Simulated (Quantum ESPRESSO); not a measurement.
**Band energies of LiYSe₂**

```
CELL_PARAMETERS angstrom
      2.00626     1.15831     6.37853
     -2.00626     1.15831     6.37853
      0.00000    -2.31663     6.37853
ATOMIC_POSITIONS crystal
  Li 0.50000 0.50000 0.50000
  Se 0.75181 0.75181 0.75181
  Se 0.24819 0.24819 0.24819
  Y  0.00000 0.00000 0.00000
```

PBE (Quantum ESPRESSO, PseudoDojo norm-conserving, 86 Ry, without SOC); path ΓLB1,BZΓX,QFP1Z,LP; energies in eV from the valence-band maximum.

```csv
k (1/Å),point,band 19,band 20,band 21,band 22,band 23,band 24,band 25,band 26
0.00,Γ,-1.78,-1.78,-0.16,-0.16,0.00,2.79,2.79,3.19
0.46,,-2.48,-2.20,-1.82,-0.71,-0.69,2.42,3.73,3.78
0.92,L,-2.85,-2.61,-2.04,-1.41,-0.82,2.11,4.47,4.66
1.51,B1,-3.13,-2.62,-2.51,-1.47,-1.09,3.16,3.36,4.14
1.51,B,-3.13,-2.62,-2.51,-1.47,-1.09,3.16,3.36,4.14
1.83,,-3.28,-2.07,-1.94,-1.32,-0.69,2.70,2.71,4.52
2.38,,-2.31,-1.67,-1.49,-0.54,-0.41,2.81,2.82,3.00
2.48,Z,-2.10,-1.68,-1.68,-0.34,-0.34,2.77,2.83,2.83
2.85,,-1.77,-1.77,-0.27,-0.19,-0.19,2.80,2.80,3.14
2.98,Γ,-1.78,-1.78,-0.16,-0.16,0.00,2.79,2.79,3.19
3.37,,-2.35,-2.08,-1.52,-0.86,-0.42,3.02,3.02,3.72
3.76,,-2.67,-2.61,-2.05,-1.95,-1.35,3.30,3.53,4.20
4.06,X,-2.97,-2.82,-2.42,-1.55,-1.12,3.14,3.72,3.84
4.06,Q,-2.97,-2.82,-2.42,-1.55,-1.12,3.14,3.72,3.84
4.18,,-2.96,-2.57,-2.33,-1.43,-0.98,2.57,3.88,3.99
4.54,F,-3.20,-1.63,-1.40,-1.38,-1.22,1.42,4.37,4.55
4.54,P1,-3.20,-1.77,-1.58,-1.22,-1.20,1.56,4.38,4.53
4.97,,-2.77,-1.64,-1.57,-1.01,-0.93,2.11,3.63,3.74
5.30,,-2.24,-1.68,-1.55,-0.47,-0.38,2.77,2.88,2.90
5.39,Z,-2.10,-1.68,-1.68,-0.34,-0.34,2.77,2.83,2.83
5.39,L,-2.85,-2.61,-2.04,-1.41,-0.82,2.11,4.47,4.66
5.72,P,-3.20,-1.77,-1.58,-1.22,-1.20,1.56,4.38,4.53
```

The PBE gap is indirect, 1.42 eV, from Γ to F; the smallest direct gap is 2.64 eV.

Spin-orbit splittings are left out.

Geometry relaxed with PBEsol.

The structure is a Materials Project entry; no match was found in the copy of COD used, and its stability was not checked.
